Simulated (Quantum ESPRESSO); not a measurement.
Quantum ESPRESSO run on Ni₃Si (Pm-3m, 4 atoms in the cell): self-consistent single point

Method of the run: PBE, GBRV 1.5 ultrasoft (PBE) pseudopotentials (plane waves; Quantum ESPRESSO).

Input:

```fortran
&CONTROL
   calculation = 'scf'
   prefix = 'run'
   outdir = './tmp'
   pseudo_dir = './'
   tprnfor = .true.
   tstress = .true.
/
&SYSTEM
   ibrav = 1
   A = 3.596697000
   nat = 4
   ntyp = 2
   ecutwfc = 50
   ecutrho = 400
   occupations = 'smearing'
   smearing = 'gauss'
   degauss = 0.019992
/
&ELECTRONS
   conv_thr = 1.0d-10
/
ATOMIC_SPECIES
Si    28.0850  si_pbe_v1.uspp.F.UPF
Ni    58.6934  ni_pbe_v1.4.uspp.F.UPF
ATOMIC_POSITIONS {bohr}
Si    0.000000000    0.000000000    0.000000000
Ni    0.000000000    3.398386142    3.398386142
Ni    3.398386142    0.000000000    3.398386142
Ni    3.398386142    3.398386142    0.000000000
K_POINTS {automatic}
7 7 7  0 0 0
```

Output (repeated stretches shortened):

```
     G-vector sticks info
     --------------------
     sticks:   dense  smooth     PW     G-vecs:    dense   smooth      PW
     Sum        1481     749    221                42499    15155    2517

     bravais-lattice index     =            1
     lattice parameter (alat)  =       6.7968  a.u.
     unit-cell volume          =     313.9845 (a.u.)^3
     number of atoms/cell      =            4
     number of atomic types    =            2
     number of electrons       =        58.00
     number of Kohn-Sham states=           35
     kinetic-energy cutoff     =      50.0000  Ry
     charge density cutoff     =     400.0000  Ry
     scf convergence threshold =      1.0E-10
     mixing beta               =       0.7000
     number of iterations used =            8  plain     mixing
     Exchange-correlation=  SLA  PW   PBX  PBC
                           (   1   4   3   4   0   0   0)

     crystal axes: (cart. coord. in units of alat)
               a(1) = (   1.000000   0.000000   0.000000 )
               a(2) = (   0.000000   1.000000   0.000000 )
               a(3) = (   0.000000   0.000000   1.000000 )

     reciprocal axes: (cart. coord. in units 2 pi/alat)
               b(1) = (  1.000000  0.000000  0.000000 )
               b(2) = (  0.000000  1.000000  0.000000 )
               b(3) = (  0.000000  0.000000  1.000000 )

     ./si_pbe_v1.uspp.F.UPF
     Pseudo is Ultrasoft + core correction, Zval =  4.0
     Using radial grid of  899 points,  6 beta functions with:
     Q(r) pseudized with  8 coefficients,  rinner =    0.900   0.900   0.900
                                                       0.900   0.900

     ./ni_pbe_v1.4.uspp.F.UPF
     Pseudo is Ultrasoft + core correction, Zval = 18.0
     Using radial grid of  865 points,  6 beta functions with:
     Q(r) pseudized with 10 coefficients,  rinner =    0.980   0.980   0.980
                                                       0.980   0.980

     atomic species   valence    mass     pseudopotential
     Si                4.00    28.08500     Si( 1.00)
     Ni               18.00    58.69340     Ni( 1.00)

     48 Sym. Ops., with inversion, found

   Cartesian axes

     site n.     atom                  positions (alat units)
         1        Si     tau(   1) = (   0.0000000   0.0000000   0.0000000  )
         2        Ni     tau(   2) = (   0.0000000   0.5000000   0.5000000  )
         3        Ni     tau(   3) = (   0.5000000   0.0000000   0.5000000  )
         4        Ni     tau(   4) = (   0.5000000   0.5000000   0.0000000  )

     number of k points=    20  Gaussian smearing, width (Ry)=  0.0200
                       cart. coord. in units 2pi/alat
        k(    1) = (   0.0000000   0.0000000   0.0000000), wk =   0.0058309
        k(    2) = (   0.0000000   0.0000000   0.1428571), wk =   0.0349854
        k(    3) = (   0.0000000   0.0000000   0.2857143), wk =   0.0349854
   [... 17 lines left out ...]

     Dense  grid:    42499 G-vectors     FFT dimensions: (  45,  45,  45)

     Smooth grid:    15155 G-vectors     FFT dimensions: (  32,  32,  32)

     Initial potential from superposition of free atoms

     starting charge      51.9993, renormalised to      58.0000

     Self-consistent Calculation

     iteration #  1     ecut=    50.00 Ry     beta= 0.70
     Davidson diagonalization with overlap
     ethr =  1.00E-02,  avg # of iterations =  6.0

     total energy              =    -948.02307828 Ry
     estimated scf accuracy    <     142.63569761 Ry

     iteration #  2     ecut=    50.00 Ry     beta= 0.70
     Davidson diagonalization with overlap
     ethr =  1.00E-02,  avg # of iterations =  4.3

     total energy              =   -1039.52942634 Ry
     estimated scf accuracy    <     186.42488987 Ry

     iteration #  3     ecut=    50.00 Ry     beta= 0.70
     Davidson diagonalization with overlap
     ethr =  1.00E-02,  avg # of iterations =  2.2

     total energy              =   -1041.46847610 Ry
     estimated scf accuracy    <      35.01117789 Ry

   [... 16 blocks of this kind left out ...]

     iteration # 20     ecut=    50.00 Ry     beta= 0.70
     Davidson diagonalization with overlap
     ethr =  7.13E-12,  avg # of iterations =  2.1

     total energy              =   -1039.55918441 Ry
     estimated scf accuracy    <          2.3E-10 Ry

     iteration # 21     ecut=    50.00 Ry     beta= 0.70
     Davidson diagonalization with overlap
     ethr =  4.00E-13,  avg # of iterations =  3.1

     End of self-consistent calculation

          k = 0.0000 0.0000 0.0000 (  1863 PWs)   bands (ev):

   -87.3837 -87.3587 -87.3587 -47.8424 -47.8424 -47.8424 -47.8027 -47.8027
   -47.8027 -47.6678 -47.6678 -47.6678   4.2847  11.2107  12.0340  12.0340
    12.5044  12.5044  12.5044  14.2976  14.2976  14.2976  14.8527  14.8527
    14.8527  15.1123  15.1123  15.4169  15.7050  15.7050  15.7050  19.7832
    21.6249  21.6249  25.6191

          k = 0.0000 0.0000 0.1429 (  1879 PWs)   bands (ev):

   -87.3826 -87.3598 -87.3587 -47.8398 -47.8398 -47.8389 -47.8035 -47.8035
   -47.8029 -47.6718 -47.6696 -47.6696   4.5083  11.1677  11.7328  12.1877
    12.4763  12.4763  12.5656  13.9509  13.9509  14.2317  14.3123  14.9780
    14.9780  15.0857  15.1144  15.3304  15.7052  16.1440  16.1440  20.1982
    21.6031  22.3860  24.8575

   [... 18 blocks of this kind left out ...]

     the Fermi energy is    15.7534 ev

!    total energy              =   -1039.55918441 Ry
     estimated scf accuracy    <          1.8E-11 Ry
     smearing contrib. (-TS)   =      -0.00570634 Ry
     internal energy E=F+TS    =   -1039.55347807 Ry

     The total energy is F=E-TS. E is the sum of the following terms:
     one-electron contribution =    -692.89094298 Ry
     hartree contribution      =     380.48096046 Ry
     xc contribution           =    -111.06855672 Ry
     ewald contribution        =    -616.07493883 Ry

     convergence has been achieved in  21 iterations

     Forces acting on atoms (cartesian axes, Ry/au):

     atom    1 type  1   force =     0.00000000    0.00000000    0.00000000
   [... zero for the other atoms too ...]

     Total force =     0.000000     Total SCF correction =     0.000000

          total   stress  (Ry/bohr**3)                   (kbar)     P=     -134.18
  -0.00091212   0.00000000   0.00000000         -134.18        0.00        0.00
   0.00000000  -0.00091212   0.00000000            0.00     -134.18        0.00
   0.00000000   0.00000000  -0.00091212            0.00        0.00     -134.18

   JOB DONE.
```

The run converged in 21 iterations.

The starting cell has typed, rounded lattice constants, without a prior relaxation at this level. Its lattice was rescaled by a random factor within 2.5 % of one. Spin polarisation is off. With a pressure of about -13 GPa the cell is away from its equilibrium volume at this level.

Cost on one core of a shared machine: roughly 30 s.
